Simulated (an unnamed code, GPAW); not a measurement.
**Ta2NCl2 MXene bilayer, AA in an electric field**

Wanted: the out-of-plane polarisability of Ta2NCl2 MXene bilayer, AA.

Program: GPAW 26.7.0 and the unnamed code. Level of theory: unnamed-code plane waves; layer without images along its normal, relaxation of atoms and in-plane cell, with D3(BJ) dispersion, in the first sound run; inputs show where later runs differ. Results are calculated unless marked as measured.

### 1. The starting structure

The cell holds 10 atoms: 4 Cl, 4 Ta and 2 N. Cell: a = 3.155 Å, b = 3.155 Å, c = 29.218 Å, α = 90.0°, β = 90.0°, γ = 120.0°. Regions: layer 1: Ta2NCl2 MXene, 5 atoms (2 Cl, 2 Ta and 1 N); layer 2: Ta2NCl2 MXene, 5 atoms (2 Cl, 2 Ta and 1 N). Vacuum lies along c.

### 2. Relaxing the atoms

The atoms are relaxed first, since the surface dipole, and with it the work function, follows the positions of the outer layers.

Contents of input.yaml:

```yaml
crystal:
  lattice:
    - [3.15458, 0.0, 0.0]
    - [-1.57729, 2.7319464183, 0.0]
    - [0.0, 0.0, 29.2179004546]
  atoms:
    - { symbol: Cl, position: [0.3333333333, 0.6666666667, 0.2395791584] }
    - { symbol: Ta, position: [0.6666666667, 0.3333333333, 0.3006636943], spin: 1.0 }
    - { symbol: "N", position: [0.0, 0.0, 0.3432647438] }
    - { symbol: Ta, position: [0.3333333333, 0.6666666667, 0.3858657932], spin: 1.0 }
    - { symbol: Cl, position: [0.6666666667, 0.3333333333, 0.4469503293] }
    - { symbol: Cl, position: [0.3333333333, 0.6666666667, 0.5530496707] }
    - { symbol: Ta, position: [0.6666666667, 0.3333333333, 0.6141342068], spin: -1.0 }
    - { symbol: "N", position: [0.0, 0.0, 0.6567352562] }
    - { symbol: Ta, position: [0.3333333333, 0.6666666667, 0.6993363057], spin: -1.0 }
    - { symbol: Cl, position: [0.6666666667, 0.3333333333, 0.7604208416] }
  periodic: [true, true, false]
magnetization:
  spin_polarized: true
kpoints:
  mp_grid: { grid: [12, 12, 1] }
hamiltonian:
  xc: pbe
  dispersion: d3bj
scf:
  occupations: { method: fermi_dirac, width: 0.05 }
relax:
  f_tol: 0.01
  max_steps: 90
  cell: {}
```

The run is started by

```bash
$ dft run input.yaml --threads 4 --pin off --max-ram 8192MiB --backend cpu --events-out ev --progress --plain --runs-dir out
```

Numbers of over 12 decimals in the logs are rounded to 6 here.

The program printed:

```text
Warning: crystal.periodic: the lattice vector that does not repeat stood 0.000° off the slab's normal, 29.218 Å along it as the deck builds it. The run solves the slab on a vector along the normal, 54.236 Å long, with every atom where it was (on the deck's vector they left 14.00 Å outside them, and the widest stretch free of ions among them is 3.10 Å). A fractional position that the run reports is one of the run's ce [...]
crystal.periodic: the lattice vector that does not repeat stood 0.000° off the slab's normal, 29.218 Å along it as the deck builds it. The run solves the slab on a vector along the normal, 54.236 Å long, with every atom where it was (on the deck's vector they left 14.00 Å outside them, and the widest stretch free of ions among them is 3.10 Å). A fractional position that the run reports is one of the run's cell, which [...]
Engine: dft, aarch64-unknown-linux-gnu
Pseudopotentials: kind: paw
Pseudopotential: Cl, paw, valence charge 7, recommended cutoff 420 eV (normal), Cl.paw
Pseudopotential: Ta, paw, valence charge 13, recommended cutoff 420 eV (normal), Ta.paw
Pseudopotential: N, paw, valence charge 5, recommended cutoff 420 eV (normal), N.paw
Functional definition: PBE
  parameter kappa = 0.804
  parameter beta = 0.066725
  exchange = pbe_x(kappa = kappa, mu = beta*pi^2/3)
  correlation = pbe_c(beta = beta)
Crystal: 10 atoms, lattice volume = 467.412 Å³
Basis set: ecut = 420 eV, 9013 PW (Γ), exchange–correlation on 48×48×750 points (8 copies of the dense FFT grid, shifted against one another)
Bands: 57, of which v1, the nominal top of the filled ones, is band 45 counted from 1 (44 counted from 0)
Symmetry: 6 space group operations
Space group: P3m1 (ITA 156), of the structure as read, at distance tolerance 7.8e-5 Å
Magnetic group: BNS 164.87 (UNI 1317), of the structure as read, at distance tolerance 7.8e-5 Å
k-points: 19 of 144 (time reversal used)
Non-local potential: Cl, projectors of the file, l = 0: 2, l = 1: 2, l = 2: 2
Non-local potential: Ta, projectors of the file, l = 0: 3, l = 1: 2, l = 2: 2, l = 3: 1
Non-local potential: N, projectors of the file, l = 0: 2, l = 1: 2, l = 2: 1
PAW form: soft (Blöchl's): semilocal exchange-correlation on the pseudo side does not see the compensation charge
PAW one-centre angular grid: Cl, 110 points (default); XC on 64 Gauss nodes
PAW one-centre angular grid: Ta, 590 points (default); XC on 64 Gauss nodes
PAW one-centre angular grid: N, 110 points (default); XC on 64 Gauss nodes
Initial density: superposition of atomic densities (neutral atoms: chi_scale 0, normalization atom)
Starting moments: Σ|m| = 4 μB on 4 of 10 sites
Starting magnetic order: antiferromagnet; an inversion exchanges its spin sublattices: spin-degenerate at every k-point
Initial wavefunctions: pseudopotential atomic-orbital guess
Functional: x = pbe(κ = 0.804, μ = 0.219515), c = pbe(β = 0.066725)
SCF iter   1: F=—  HF=-44830.357302 eV  |F-HF|=—  |Δ(HF+E_count)|=         —  Δρ=2.74e-2 (↑2.74e-2 ↓2.74e-2)  dr2=2.60e1  dr2_m=1.97e-1  M=0.000 μB ∫|m|=2.036 μB  β_m=0.30  ethr=3.10e-3  ⟨swp⟩=12.6  Hψ=14907  notcnv=0  defer=15
Mixer restart at iter 1: flushing history
preconditioner: auto → LDOS  [metal: Δε(μ)=0.052 eV  Ē_g=10.410 eV  σ=0.050 eV  W_gap=0.24  n_scr=34 (ndim 8)  ℏωp=13.1 eV  f_vac=0.657  D(μ)=6.78/eV (n_scr^D=26)]
spin=Collinear: LDOS preconditioning applied to the charge; magnetization (m = ρ↑ − ρ↓) channel mixes plain (no charge-response kernel on spin).
SCF iter   2: F=—  HF=-44828.502343 eV  |F-HF|=—  |Δ(HF+E_count)|=    1.85e0  Δρ=2.17e-2 (↑2.16e-2 ↓2.17e-2)  dr2=1.61e1  dr2_m=1.24e-1  M=-0.001 μB ∫|m|=1.765 μB  β_m=0.65  ethr=3.10e-3  ⟨swp⟩=3.5  Hψ=3665  notcnv=0  defer=110
SCF iter   3: F=—  HF=-44825.673121 eV  |F-HF|=—  |Δ(HF+E_count)|=    2.83e0  Δρ=3.27e-3 (↑3.27e-3 ↓3.22e-3)  dr2=2.36e-1  dr2_m=7.22e-3  M=-0.000 μB ∫|m|=0.790 μB  β_m=0.63  ethr=3.10e-3  ⟨swp⟩=5.9  Hψ=6196  notcnv=0  defer=110
SCF iter   4: F=—  HF=-44825.738330 eV  |F-HF|=—  |Δ(HF+E_count)|=         —  Δρ=2.20e-3 (↑2.16e-3 ↓2.20e-3)  dr2=3.18e-2  dr2_m=1.17e-2  M=-0.001 μB ∫|m|=0.365 μB  β_m=0.63  ethr=2.63e-4  ⟨swp⟩=5.5  Hψ=5369  notcnv=0  defer=81
SCF iter   5: F=—  HF=-44825.745213 eV  |F-HF|=—  |Δ(HF+E_count)|=   6.88e-3  Δρ=1.18e-3 (↑1.17e-3 ↓1.18e-3)  dr2=7.66e-3  dr2_m=4.83e-3  M=-0.000 μB ∫|m|=0.238 μB  β_m=0.81  ethr=3.53e-5  ⟨swp⟩=3.8  Hψ=5011  notcnv=0  defer=79
SCF iter   6: F=—  HF=-44825.748925 eV  |F-HF|=—  |Δ(HF+E_count)|=   3.71e-3  Δρ=4.35e-4 (↑4.31e-4 ↓4.35e-4)  dr2=8.84e-4  dr2_m=6.41e-4  M=-0.000 μB ∫|m|=0.089 μB  β_m=0.86  ethr=8.51e-6  ⟨swp⟩=3.4  Hψ=4913  notcnv=0  defer=83
SCF iter   7: F=—  HF=-44825.749456 eV  |F-HF|=—  |Δ(HF+E_count)|=   5.31e-4  Δρ=1.11e-4 (↑1.10e-4 ↓1.11e-4)  dr2=4.86e-5  dr2_m=4.19e-5  M=-0.000 μB ∫|m|=0.023 μB  β_m=0.86  ethr=9.82e-7  ⟨swp⟩=3.6  Hψ=5103  notcnv=0  defer=80
SCF iter   8: F=—  HF=-44825.749493 eV  |F-HF|=—  |Δ(HF+E_count)|=   3.76e-5  Δρ=3.68e-5 (↑3.66e-5 ↓3.68e-5)  dr2=1.01e-5  dr2_m=4.12e-6  M=-0.000 μB ∫|m|=0.007 μB  β_m=0.87  ethr=5.39e-8  ⟨swp⟩=3.5  Hψ=5430  notcnv=0  defer=80
SCF iter   9: F=—  HF=-44825.749499 eV  |F-HF|=—  |Δ(HF+E_count)|=   5.37e-6  Δρ=8.73e-6 (↑8.73e-6 ↓8.66e-6)  dr2=6.45e-7  dr2_m=2.06e-7  M=-0.000 μB ∫|m|=0.002 μB  β_m=0.85  ethr=1.12e-8  ⟨swp⟩=3.0  Hψ=4593  notcnv=0  defer=80
SCF iter  10: F=—  HF=-44825.749499 eV  |F-HF|=—  |Δ(HF+E_count)|=   3.80e-7  Δρ=1.83e-6 (↑1.83e-6 ↓1.81e-6)  dr2=3.42e-8  dr2_m=8.25e-9  M=-0.000 μB ∫|m|=0.000 μB  β_m=0.85  ethr=7.17e-10  ⟨swp⟩=3.5  Hψ=5378  notcnv=0  defer=80
SCF iter  11: F=—  HF=-44825.749499 eV  |F-HF|=—  |Δ(HF+E_count)|=   4.02e-8  Δρ=6.07e-7 (↑6.03e-7 ↓6.07e-7)  dr2=6.54e-9  dr2_m=4.51e-10  M=-0.000 μB ∫|m|=0.000 μB  β_m=0.78  ethr=3.80e-11  ⟨swp⟩=3.3  Hψ=5258  notcnv=0  defer=80
SCF iter  12: F=-44825.749499 eV  HF=-44825.749499 eV  |F-HF|=7.55e-9  |Δ(HF+E_count)|=   1.87e-8  Δρ=1.73e-7 (↑1.66e-7 ↓1.73e-7)  dr2=3.30e-10  dr2_m=3.26e-11  M=-0.000 μB ∫|m|=0.000 μB  ethr=7.26e-12  ⟨swp⟩=2.1  Hψ=8145  notcnv=0
WARN: the starting moments were not kept: the SCF closed with an absolute magnetisation of 2.2e-5 μB, where they sum to 4 μB in size (4 sites). That is at most 0.1 of that sum. Measured as dr2_m measures the in/out step, that magnetisation stands 2.3e-11 eV from none, at or under the dr2_threshold of 1.0e-7 eV: it is no larger than a step whose dr2_m would equal this threshold. The system may hold no moment; this SCF [...]
SCF 1 converged in 12 iterations: F = -44825.749499 eV  dr2 = 3.30e-10
[...]
relax step   8: F+E_penalty+E_count = -44826.01745918 eV  Δ(F+E_penalty+E_count) = +6.840e-3 eV  max|allowed force component| = 2.781e-3 eV/Å  Δτ_max = 0.0000 Å  P = -0.157 N/m  Ω = 435.412 Å³  fix = [c, alpha, beta]  reactions: c -0.000 N/m  stress off target by 1.57e-1 N/m on what of the cell is left free  SCF on the basis re-selected at this cell (its energy is not comparable with the rows above)  (7 SCF iters)
[...]
relax step   9: F+E_penalty+E_count = -44826.01758178 eV  Δ(F+E_penalty+E_count) = -1.226e-4 eV  max|allowed force component| = 1.024e-3 eV/Å  Δτ_max = 0.0024 Å  P = -0.002 N/m  Ω = 435.133 Å³  energy of the carried Pulay correction = +9.379e-5 eV  fix = [c, alpha, beta]  reactions: c -0.000 N/m  (6 SCF iters, dr2 threshold 9.66e-9 eV, accepted)
iter 1 solved again at ethr=1.66e-7 eV; its pass at ethr=3.10e-3 eV (dr2=1.49e-4 eV) is discarded
SCF iter   1: F=—  HF=-44826.017528 eV  |F-HF|=—  |Δ(HF+E_count)|=         —  Δρ=6.55e-7 (↑6.55e-7 ↓6.54e-7)  dr2=3.82e-9  dr2_m=3.72e-11  M=-0.000 μB ∫|m|=0.000 μB  β_m=0.65  ethr=1.66e-7  ⟨swp⟩=7.2  Hψ=26381  notcnv=0
eigensolver tolerance schedule: the retry pair's looser diagonalisation over-reported the residual by 39094.15 of it (diagonalisation noise at an unbounded share of the residual, at the tolerance the schedule requests for it); recorded, not acted on — ethr = c·dr2/N_el stays at c = 1.0e-1
spin=Collinear: LDOS preconditioning applied to the charge; magnetization (m = ρ↑ − ρ↓) channel mixes plain (no charge-response kernel on spin).
SCF iter   2: F=—  HF=-44826.017501 eV  |F-HF|=—  |Δ(HF+E_count)|=   2.66e-5  Δρ=4.28e-7 (↑4.28e-7 ↓4.28e-7)  dr2=3.51e-9  dr2_m=1.06e-11  M=-0.000 μB ∫|m|=0.000 μB  β_m=0.35  ethr=4.25e-12  ⟨swp⟩=8.3  Hψ=11835  notcnv=0
SCF iter   3: F=—  HF=-44826.017501 eV  |F-HF|=—  |Δ(HF+E_count)|=  6.33e-10  Δρ=3.13e-7 (↑3.12e-7 ↓3.13e-7)  dr2=7.79e-10  dr2_m=1.11e-11  M=0.000 μB ∫|m|=0.000 μB  β_m=0.68  ethr=3.90e-12  ⟨swp⟩=2.3  Hψ=2966  notcnv=0
SCF iter   4: F=—  HF=-44826.017501 eV  |F-HF|=—  |Δ(HF+E_count)|=   1.39e-9  Δρ=1.35e-7 (↑1.35e-7 ↓1.35e-7)  dr2=3.45e-10  dr2_m=1.54e-12  M=-0.000 μB ∫|m|=0.000 μB  β_m=0.65  ethr=1.00e-12  ⟨swp⟩=3.8  Hψ=5376  notcnv=0
SCF iter   5: F=—  HF=-44826.017501 eV  |F-HF|=—  |Δ(HF+E_count)|=  6.55e-11  Δρ=8.78e-8 (↑8.74e-8 ↓8.78e-8)  dr2=1.53e-10  dr2_m=3.44e-13  M=-0.000 μB ∫|m|=0.000 μB  β_m=0.79  ethr=1.00e-12  ⟨swp⟩=1.5  Hψ=2228  notcnv=0
SCF iter   6: F=—  HF=-44826.017501 eV  |F-HF|=—  |Δ(HF+E_count)|=  4.22e-10  Δρ=3.33e-8 (↑3.27e-8 ↓3.33e-8)  dr2=1.75e-11  dr2_m=7.61e-14  M=-0.000 μB ∫|m|=0.000 μB  β_m=0.90  ethr=1.00e-12  ⟨swp⟩=1.9  Hψ=2631  notcnv=0
SCF iter   7: F=-44826.017501 eV  HF=-44826.017501 eV  |F-HF|=1.16e-10  |Δ(HF+E_count)|=  4.22e-10  Δρ=9.67e-9 (↑7.87e-9 ↓9.67e-9)  dr2=1.96e-12  dr2_m=2.03e-14  M=-0.000 μB ∫|m|=0.000 μB  ethr=1.00e-12  ⟨swp⟩=8.9  Hψ=14600  notcnv=0
the starting moments were not kept: the SCF closed with an absolute magnetisation of 4.7e-7 μB, where they sum to 4 μB in size (4 sites). That is at most 0.1 of that sum. Measured as dr2_m measures the in/out step, that magnetisation stands 1.0e-14 eV from none, at or under the dr2_threshold of 1.6e-11 eV: it is no larger than a step whose dr2_m would equal this threshold.
SCF 10 converged in 7 iterations: F = -44826.017501 eV  dr2 = 1.96e-12
relax step  10: F+E_penalty+E_count = -44826.01750117 eV  Δ(F+E_penalty+E_count) = +8.061e-5 eV  max|allowed force component| = 1.023e-3 eV/Å  Δτ_max = 0.0000 Å  P = -0.003 N/m  Ω = 435.133 Å³  fix = [c, alpha, beta]  reactions: c -0.000 N/m  stress off target by 3.26e-3 N/m on what of the cell is left free  SCF on the basis re-selected at this cell (its energy is not comparable with the rows above)  (7 SCF iters)
basis re-selected at this cell: Δ(F+E_penalty+E_count) = +8.061e-5 eV, ΔP = -0.001 N/m vs the last step (what re-selecting the basis moved, of the pressure what is left beyond the Pulay correction that the steps carried, after the strain that the cell walked since its last selection, with what the two solves' SCF thresholds leave and, on support functions, any second-order correction that the steps lacked; it is no m [...]
SCF converged after 7 iterations
Magnetization: -0.0000 μB (45.0000 up, 45.0000 down)
Absolute magnetization: 0.0000 μB (∫|ρ↑−ρ↓|, with the PAW one-centre terms)
Spin contamination: 0.0000 ħ² per cell (⟨S²⟩ above its minimum at these occupations)
Per-site moments (μB) at R_I (Å): [(-3.7251610868855034e-9, 1.051979), (3.5346114288705814e-8, 0.915981), (9.515766757484416e-9, 0.915584), (-1.9630196489180986e-8, 0.915584), (-4.6075200804984974e-10, 1.049966), (3.710867566346802e-9, 1.049966), (9.745471710323722e-9, 0.915584), (8.556398583420245e-9, 0.915584), (-4.157651438155966e-8, 0.915981), (4.758239582721419e-9, 1.051979)]
Free energy (F): -44826.017501 eV
Harris-Foulkes:  -44826.017501 eV  (|F-HF|=1.16e-10)
Internal energy: -44825.985610 eV  (E = F + TS)
E sigma→0 (E₀):  -44826.001555 eV
Entropy (-TS):   -0.031892 eV (-3.189 meV/atom)
Fermi energy:    -3.601019 eV
--- Per-component energies (eV) ---
  E_band       = -2192.396261
  E_kinetic    = 2388.683646
  E_local      = -698371.622312  (includes V_loc(G=0)·N_el)
  E_nonlocal   = 263.763657
  E_hartree    = 347735.605145
  E_xc         = -1428.242530
  E_vxc        = -1465.363387  (∫ρ·V_xc dr)
  E_paw        = -36479.036997  (= ΣΔE_a)
  E_vpaw       = -479.068921  (= ΣTr[D̂ρ^β])
  E_aug_tail   = 0.001141  (compensation charges beyond the density's cutoff)
  E_ewald      = 341068.527601
  E_disp       = -3.664962  (pairwise vdW)
  E_smearing   = -0.031892  (= −TS)
  E_closure    = -0.000000  (closes the sum)
  Σ components = -44826.017501   (vs F -44826.017501, Δ=0.00e0)
--- Forces (eV/Å), atoms counted from 1 ---
  atom   1  Cl     0.00000000    -0.00000000    -0.00035690
  atom   2  Ta     0.00000000    -0.00000000     0.00024675
  atom   3  N      0.00000000    -0.00000000    -0.00102295
  atom   4  Ta    -0.00000000     0.00000000     0.00025408
  atom   5  Cl     0.00000000     0.00000000     0.00015235
  atom   6  Cl     0.00000000     0.00000000    -0.00015216
  atom   7  Ta     0.00000000     0.00000000    -0.00025364
  atom   8  N      0.00000000     0.00000000     0.00102191
  atom   9  Ta     0.00000000     0.00000000    -0.00024605
  atom  10  Cl     0.00000000     0.00000000     0.00035666
  max |Σ_I F_I| component: 4.91e-8 eV/Å
--- 2D stress c σ (N/m, compression-positive) ---
       -0.003258      -0.000000      -0.000000
       -0.000000      -0.003258      -0.000000
       -0.000000      -0.000000      -0.000000
  P = ½ c Tr σ = -0.0033 N/m
--- Relaxed structure (8 steps of the walk, 8 accepted, 2 SCFs on fresh bases) ---
  F+E_penalty+E_count = -44826.01750117 eV   max|allowed force component| = 1.023e-3 eV/Å   (the final SCF, on the basis selected at the relaxed cell)
  cell:  # Å, volume = 435.1329 Å³
    - [3.043705, 0, 0]
    - [-1.521853, 2.635926, 0]
    - [0, 0, 54.235801]
  atoms:
    - { symbol: Cl, position: [0.333333, 0.666667, 0.123057] }
    - { symbol: Ta, position: [0.666667, 0.333333, 0.157134] }
    - { symbol: N, position: [-3.511795754949701e-18, 0, 0.182164] }
    - { symbol: Ta, position: [0.333333, 0.666667, 0.207165] }
    - { symbol: Cl, position: [0.666667, 0.333333, 0.241117] }
    - { symbol: Cl, position: [0.333333, 0.666667, 0.297603] }
    - { symbol: Ta, position: [0.666667, 0.333333, 0.331555] }
    - { symbol: N, position: [3.511797391525554e-18, 0, 0.356556] }
    - { symbol: Ta, position: [0.333333, 0.666667, 0.381586] }
    - { symbol: Cl, position: [0.666667, 0.333333, 0.415662] }
```

The job ended after 5.1 min (4 threads of Arm Neoverse V2, shared host; peak memory 1.3 GiB; 20 min of CPU time).

Step by step:

```csv
step,energy less that of the first step (eV),largest force component (eV/Å),volume (Å³)
1,0.0000,0.4054,467.41
2,-0.1527,0.8711,436.86
3,-0.2403,0.5072,439.25
4,-0.2725,0.1462,435.40
5,-0.2743,0.0118,436.09
6,-0.2749,0.0091,435.08
7,-0.2748,0.0030,435.41
8*,-0.2680,0.0028,435.41
9,-0.2681,0.0010,435.13
10*,-0.2680,0.0010,435.13
```

Relaxation steps marked * repeat the geometry before them on a plane-wave basis chosen anew for their cell, so energy and pressure can jump there.

Forces are held to the 6 operations that the run works with; a distortion that breaks them can't arise in this run.

```csv
cell as run,before,after,change
a (Å),3.155,3.044,-3.5 %
b (Å),3.155,3.044,-3.5 %
```

The atoms that moved most (Å, along periodic axes as changes of fractional coordinates times the final cell, across vacuum about the mean position):

```csv
atom,dx,dy,dz,length
Cl10,0.000,0.000,0.326,0.326
Cl1,0.000,0.000,-0.326,0.326
Ta2,0.000,0.000,-0.262,0.262
Ta9,0.000,0.000,0.262,0.262
N8,0.000,0.000,0.150,0.150
N3,0.000,0.000,-0.150,0.150
Ta4,0.000,0.000,-0.038,0.038
Ta7,0.000,0.000,0.038,0.038
```

Numbers from this step:

- free energy: -44826.0175 eV
- smearing term TS: 0.03189 eV
- symmetry operations: 6

The relaxation lowered the energy of the cell by 0.268 eV.

(Part 1 of 2 ends here.)

[Logs are printed without paths, hosts, clocks, repeated set-up lines and the standing remarks that a program may print on its own settings, such as how far it seeks lower states.]

[Hosts, paths, dates, database ids (printed as entryN), source tags and the programs' standing remarks are cut or masked in the printed files.]
